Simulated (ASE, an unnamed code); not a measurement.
A thermal frame of Li (bcc), cell Li54, begun in the crystal structure [in the CHGNet run: it stayed crystalline; mean temperature 295 K (target 300 K); density 0.55 g/cm³], from MD with the machine-learned potential CHGNet 0.3.0 in ASE at 300 K. Computed with LDA (plane waves, PAW; the unnamed code).

```json
{
  "plane_wave_cutoff": "420 eV",
  "k-points": "one point, (1/4, 1/4, 1/4)",
  "Fermi-Dirac width": "0.086 eV",
  "spin": "not polarised; no spin-orbit coupling"
}
```

A check of the k-sampling: on the last frame of the same run a denser mesh moved the PBE forces by 0.013 eV/Å rms, the static pressure by -0.02 GPa and the free energy by -11 meV/atom. CHGNet's forces on these frames are only 0.81 times the DFT ones, so the atoms are displaced more than DFT's own dynamics would at this temperature.

```
CELL_PARAMETERS angstrom
     10.40298     0.00000     0.00000
      0.00000    10.40298     0.00000
      0.00000     0.00000    10.40298
ATOMIC_POSITIONS crystal
  Li 0.96481 0.98144 0.07270
  Li 0.10782 0.14661 0.21189
  Li 0.96665 0.98049 0.41431
  Li 0.09769 0.19019 0.54718
  Li 0.90817 0.96945 0.71890
  Li 0.09164 0.16043 0.85505
  Li 0.96007 0.30815 0.06235
  Li 0.11106 0.49096 0.22539
  Li 0.95250 0.33060 0.37295
  Li 0.12864 0.48614 0.51384
  Li 0.92023 0.33749 0.68909
  Li 0.13303 0.48907 0.87013
  Li 0.96040 0.65907 0.10496
  Li 0.12413 0.82078 0.26362
  Li 0.90837 0.64723 0.40002
  Li 0.12577 0.81658 0.54759
  Li 0.93854 0.66023 0.69215
  Li 0.11932 0.79436 0.91029
  Li 0.25879 0.01825 0.05583
  Li 0.42802 0.14576 0.22370
  Li 0.28125 0.99073 0.39811
  Li 0.46316 0.12360 0.57183
  Li 0.26783 0.99006 0.72335
  Li 0.45780 0.15481 0.90095
  Li 0.29626 0.34471 0.06439
  Li 0.46904 0.52106 0.21814
  Li 0.30119 0.32590 0.37923
  Li 0.44404 0.49611 0.56299
  Li 0.28573 0.32705 0.72157
  Li 0.47391 0.49791 0.91840
  Li 0.29504 0.67524 0.06822
  Li 0.46595 0.85383 0.20639
  Li 0.31547 0.62989 0.36196
  Li 0.47269 0.82892 0.57125
  Li 0.33001 0.66208 0.73931
  Li 0.46574 0.83636 0.91189
  Li 0.66033 0.99991 0.05648
  Li 0.78206 0.15729 0.27094
  Li 0.63196 0.00371 0.37981
  Li 0.77538 0.14633 0.56366
  Li 0.61441 0.98142 0.75189
  Li 0.80948 0.16046 0.87475
  Li 0.60162 0.32228 0.08340
  Li 0.74434 0.45829 0.22977
  Li 0.60988 0.30382 0.41834
  Li 0.74754 0.49254 0.55843
  Li 0.59134 0.32382 0.72287
  Li 0.80336 0.49511 0.89244
  Li 0.65251 0.69157 0.05058
  Li 0.76716 0.83604 0.20260
  Li 0.59522 0.69011 0.39953
  Li 0.76550 0.85463 0.56729
  Li 0.64085 0.68459 0.73692
  Li 0.81162 0.79490 0.90273
```

Problem. Give the forces on atoms 3, 16, 30, 35, 41, 47 (eV/Å), the static pressure (no kinetic part).

Solution. 
| atom | Fx Fy Fz |
|---|---|
| Li3 | -0.269 0.115 -0.159 |
| Li16 | 0.089 -0.258 0.213 |
| Li30 | 0.021 0.153 -0.162 |
| Li35 | -0.224 0.016 -0.016 |
| Li41 | 0.179 0.089 0.012 |
| Li47 | 0.222 -0.031 0.180 |
* **static pressure (no kinetic part)**: -0.77 GPa
